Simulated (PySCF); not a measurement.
Gas-phase reaction: AlO + 2 FO + H2 ⇌ AlF2OH + HO2

Computed with PySCF (xtb for GFN2) and rigid-rotor harmonic-oscillator thermochemistry at 1 bar. † marks an energy on the PBE0/def2-TZVP geometry and frequencies; other levels use their own. 6-31G* has spherical d functions here. Open shells (unrestricted): AlO (multiplicity 2), FO (multiplicity 2, electronic degeneracy 4), HO2 (multiplicity 2); the rest are closed-shell singlets. GFN2 has no spin-polarisation term. Spin-orbit splitting is ignored; it lowers the true energy and changes the entropy of FO. B3LYP is the form with VWN-RPA correlation. AlF2OH: computed as isolated molecules; such fragments, hydroxides, amides, oligomers or adducts are transient or little studied in the gas. The harmonic model lacks anharmonicity and excited electronic states, which grow with temperature; levels with a mode under 35 cm⁻¹ are left out.

```tsv
level	ΔE electronic, kJ	ΔH°(298 K), kJ	ΔS°(298 K), J/K	ΔG°(1600 K), kJ
B3LYP/6-31G*	-1326	-1295	-255	-884
B3LYP/def2-TZVP†	-1382	-1350	-255	-940
GFN2-xTB	-1489	-1460	-246	-1067
M06-2X/def2-TZVP†	-1460	-1428	-255	-1017
PBE/def2-SVP	-1329	-1299	-254	-891
PBE0/def2-QZVP†	-1421	-1389	-255	-979
PBE0/def2-SVP†	-1400	-1368	-255	-958
PBE0/def2-TZVP	-1405	-1373	-255	-963
r2SCAN/def2-TZVP†	-1397	-1365	-255	-955
LDA/def2-TZVP†	-1459	-1427	-255	-1017
```
ΔH° is lowest at GFN2-xTB and highest at B3LYP/6-31G*. No reference value is set beside these.
